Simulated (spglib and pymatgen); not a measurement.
Yb$_{2}$Ag$_{7}$: one structure

```
Yb2Ag7
1.0
    4.76616    -2.77011     0.00000
    4.76616     2.77011     0.00000
    0.00000     0.00000    14.17867
Yb Ag
4 14
Cartesian
  4.76616   1.77802   1.63792
  4.76616  -1.77802  12.54075
  4.76616  -1.77802   8.72725
  4.76616   1.77802   5.45142
  3.20877  -0.95657   1.07474
  6.32354   0.95657  13.10393
  6.32354   0.95657   8.16408
  3.20877  -0.95657   6.01459
  3.20877   0.95657  13.10393
  6.32354  -0.95657   1.07474
  6.32354  -0.95657   6.01459
  3.20877   0.95657   8.16408
  2.37126  -0.43446  10.63400
  7.16105   0.43446   3.54467
  2.37126   0.43446   3.54467
  7.16105  -0.43446  10.63400
  4.76616   0.94427  10.63400
  4.76616  -0.94427   3.54467
```

Problem. Give the reciprocal lattice vectors (with 2π) and the volume of the Brillouin zone.

Solution. rows in 1/Å:
```
 0.6591  -1.1341   0.0000
 0.6591   1.1341   0.0000
 0.0000   0.0000   0.4431
```

Zone volume 0.6625 Å⁻³.

Problem. How many irreducible k-points remain of a Γ-centred 8×8×4 mesh, with time reversal?

Solution. 63 of 256.

Coordinates from mp-569486 of the Materials Project (computed, not measured). Analysis: spglib and pymatgen, 0.01 Å.
